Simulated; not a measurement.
Consider the formation energy of the neutral V_Sn in SnO2 (rutile, P4₂/mnm). Reaction: 24 SnO2 (rutile) → cell A + Sn (white tin).

Cell A: a supercell of 72 sites of SnO2 (rutile, P4₂/mnm) with one empty Sn site amid 6 O; partly filled levels (a metallic host or states in the gap) with PBE; spin state with PBE: parallel moments, net moment 4.0 μB a cell, k-point mesh 3×3×3.
```
CELL_PARAMETERS angstrom
      9.65426     0.00000     0.00000
      0.00000     9.65426     0.00000
      0.00000     0.00000     9.71481
ATOMIC_POSITIONS crystal
  Sn 0.00132 0.00014 0.99983
  O  0.40821 0.10021 0.16364
  O  0.09080 0.39976 0.16995
  O  0.33455 0.37383 0.98299
  O  0.15358 0.14788 0.99508
  Sn 0.25188 0.25377 0.49842
  Sn 0.99513 0.99749 0.33134
  O  0.40618 0.09959 0.50095
  O  0.09418 0.40215 0.49951
  O  0.34545 0.35217 0.33843
  O  0.16503 0.12538 0.35134
  Sn 0.24757 0.24663 0.83543
  Sn 0.99940 0.00280 0.66602
  O  0.40516 0.09808 0.83404
  O  0.09319 0.40071 0.83272
  O  0.34559 0.34712 0.66883
  O  0.15369 0.15316 0.66497
  Sn 0.24966 0.75016 0.16675
  Sn 0.00241 0.49825 0.00205
  O  0.40731 0.60209 0.16740
  O  0.09183 0.89815 0.16624
  O  0.34471 0.84754 0.99958
  O  0.15364 0.65270 0.00026
  Sn 0.25150 0.74963 0.50018
  Sn 0.99922 0.50091 0.33292
  O  0.40551 0.59938 0.50259
  O  0.09601 0.90239 0.49962
  O  0.34569 0.84744 0.33332
  O  0.15455 0.65283 0.33403
  Sn 0.24788 0.75057 0.83343
  Sn 0.99881 0.49999 0.66672
  O  0.40352 0.59816 0.83387
  O  0.09370 0.90071 0.83098
  O  0.34581 0.84773 0.66736
  O  0.15360 0.65244 0.66620
  Sn 0.74969 0.25020 0.16680
  Sn 0.50012 0.99944 0.00070
  O  0.90322 0.09726 0.16653
  O  0.59623 0.40308 0.16701
  O  0.84638 0.34710 0.00082
  O  0.65371 0.15370 0.00008
  Sn 0.74903 0.24965 0.49999
  Sn 0.49689 0.00205 0.33148
  O  0.90022 0.09536 0.49920
  O  0.59741 0.40345 0.50072
  O  0.84559 0.34665 0.33354
  O  0.65296 0.15312 0.33270
  Sn 0.75016 0.25062 0.83357
  Sn 0.50049 0.00023 0.66690
  O  0.90170 0.09672 0.83290
  O  0.59898 0.40484 0.83432
  O  0.84617 0.34662 0.66631
  O  0.65313 0.15366 0.66725
  Sn 0.74951 0.74995 0.16676
  Sn 0.50374 0.50255 0.00217
  O  0.90164 0.59945 0.16637
  O  0.59772 0.90073 0.16717
  O  0.84606 0.84892 0.99964
  O  0.65421 0.65448 0.99877
  Sn 0.74695 0.74911 0.50051
  Sn 0.49777 0.49995 0.33367
  O  0.90270 0.59727 0.50020
  O  0.59462 0.90318 0.49903
  O  0.84493 0.84546 0.33479
  O  0.65307 0.65115 0.33394
  Sn 0.75226 0.75108 0.83305
  Sn 0.49985 0.49760 0.66762
  O  0.90451 0.59695 0.83451
  O  0.59656 0.90290 0.83340
  O  0.84651 0.84738 0.66516
  O  0.65275 0.65282 0.66834
```

Reference: Sn (white tin, I4₁/amd), 2 atoms in the cell, k-point mesh 22×22×22 on the run's own vectors. Conventional cell: a = b = 5.946 Å, c = 3.217 Å, α = β = γ = 90.00°.

Reference: SnO2 (rutile, P4₂/mnm), 72 atoms in the cell, the relaxed perfect crystal repeated, atoms not moved again, k-point mesh 3×3×3 on the run's own vectors.

Computed with an electronic-structure code (plane waves, PAW), the program's default PAW set, cutoff 420 eV, 500 eV for r2SCAN. The structures are at rest with PBE, within the held lattices; other levels are single points on them. HSE06 runs on coarser k-point meshes, mended by the PBE difference between the two meshes. Some cells are metallic or hold partly filled levels, where a hybrid on a coarse mesh is less sure. Neutral cells; Fermi-Dirac smearing of at most 0.10 eV in the solids, energies taken to zero width. The lattices are those relaxed with PBE, so at other levels the solids can be strained, which adds to the spread. Larger cells are relaxed from a start prepared with the learned potential CHGNet, on a coarser mesh till forces fall under 0.03 eV/Å, which some starts already meet. A dispersion term (D3(BJ), or D4 for r2SCAN) was computed beside these levels and is taken off wherever the name lacks it. The PAW files were made for PBE and serve at the other functionals too. Space groups of crystals are read within 0.01 Å. Nuclei at rest; no vibrational terms. No structure search was made; lower ones may exist. Spin-orbit coupling is left out. No search over spin orders was made beyond those shown. No correction for cell size. The state moves with the level: A is free of partly filled levels with HSE06 but metallic or partly filled with PBE. Mesh and cell size may move defect energies by 0.1 eV or more. The value holds for the reservoirs listed; other chemical potentials shift it.

Problem. What is the computed value (r2SCAN)?

Solution. 13.39 eV, for 24 SnO2 (rutile) → cell A + Sn (white tin).

Problem. List the value at the remaining levels and say how far they part.

Solution. 
```csv
Method,value (eV),less r2SCAN
HSE06,13.81,0.42
```

The levels shown span 0.42 eV, from r2SCAN (13.39) to HSE06 (13.81).

The program is a quantum-chemistry and plane-wave code.
